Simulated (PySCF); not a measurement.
Gas-phase reaction: 5 CH2F → C2F5 + 3 H + C3H7 (n-propyl)

Computed with PySCF and rigid-rotor harmonic-oscillator thermochemistry at 1 bar. † marks an energy on the PBE0/def2-TZVP geometry and frequencies; other levels use their own. CCSD(T) freezes the core. 6-31G* has spherical d functions here. Open shells (unrestricted): CH2F (multiplicity 2), C2F5 (multiplicity 2), H (multiplicity 2), C3H7 (n-propyl) (multiplicity 2). B3LYP is the form with VWN-RPA correlation. No R ln 2 is added for the mirror-image form of C3H7 (n-propyl). CH2F, C2F5: computed as isolated molecules; such fragments, hydroxides, amides, oligomers or adducts are transient or little studied in the gas. CCSD(T) isn't extrapolated to the basis-set limit. The harmonic model lacks anharmonicity and excited electronic states, which grow with temperature; levels with a mode under 35 cm⁻¹ are left out. Internal rotation in C2F5, C3H7 (n-propyl) is treated as a harmonic vibration of one conformer, which makes the entropy rough.

ΔH° and ΔS° at 298 K: B3LYP/6-31G* -5 kJ, -203 J/K; CCSD(T)/def2-SVP† -46 kJ, -208 J/K; PBE/def2-SVP -70 kJ, -207 J/K; PBE/def2-TZVP† -1 kJ, -208 J/K; PBE0/def2-QZVP† 9 kJ, -208 J/K; PBE0/def2-SVP† -61 kJ, -208 J/K.

### Question
With the heat capacities included, give log10 K (1 bar) at 500, 800, 1000, 1200, 1600 K from B3LYP/6-31G*, CCSD(T)/def2-SVP†, PBE/def2-SVP, PBE/def2-TZVP†, PBE0/def2-QZVP†, PBE0/def2-SVP†.

### Answer
| T (K) | B3LYP/6-31G* | CCSD(T)/def2-SVP† | PBE/def2-SVP | PBE/def2-TZVP† | PBE0/def2-QZVP† | PBE0/def2-SVP† |
|---|---|---|---|---|---|---|
| 500 | -9.8 | -5.8 | -3.3 | -10.6 | -11.6 | -4.3 |
| 800 | -9.5 | -7.1 | -5.5 | -10.1 | -10.7 | -6.1 |
| 1000 | -9.2 | -7.4 | -6.0 | -9.7 | -10.3 | -6.6 |
| 1200 | -8.9 | -7.4 | -6.3 | -9.4 | -9.9 | -6.8 |
| 1600 | -8.4 | -7.4 | -6.5 | -8.9 | -9.2 | -6.9 |
